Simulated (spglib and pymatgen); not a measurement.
# Ce2CuGe3: one structure

An unreduced description of a crystal follows.

```xyz
12
Lattice="1.1801 -6.7180 -5.9563 2.8186 2.9586 -1.2464 1.5591 -0.8283 8.8817" Properties=species:S:1:pos:R:3 pbc="T T T"
Ce     1.9092    -4.2026     1.7323
Ce     1.8152    -5.6637    -1.9486
Ce     2.0047    -2.7188     5.4704
Ce     0.5396    -0.4295     0.2696
Cu     2.5348     0.2556     6.4078
Cu     2.3452    -2.6893    -1.0111
Ge     4.2926    -2.7460     3.2580
Ge     2.8282    -0.4454    -1.9142
Ge     4.1978    -4.2185    -0.4515
Ge     2.4400    -1.2168     2.6983
Ge     2.2505    -4.1617    -4.7206
Ge     2.9230     1.0271     1.7953
```

Determine the space group and list the independent atoms.

Hexagonal, point group -6m2, Pearson symbol hP6; the primitive cell holds 6 atoms. Sites, in one of the equivalent choices of origin:

Space group P-6m2 (No. 187); a = b = 4.2722 Å, c = 7.9843 Å, α = β = 90.00°, γ = 120.00°

| atom | site | symmetry | x | y | z |
|---|---|---|---|---|---|
| Ce | 2i | 3m. | 0.6667 | 0.3333 | 0.2481 |
| Cu | 1a | -6m2 | 0.0000 | 0.0000 | 0.0000 |
| Ge | 1b | -6m2 | 0.0000 | 0.0000 | 0.5000 |
| Ge | 1c | -6m2 | 0.3333 | 0.6667 | 0.0000 |
| Ge | 1d | -6m2 | 0.3333 | 0.6667 | 0.5000 |

The structure is the DFT-relaxed one (GGA, GGA+U or r2SCAN) of Materials Project entry mp-1226816. Worked out with spglib and pymatgen to 0.01 Å.
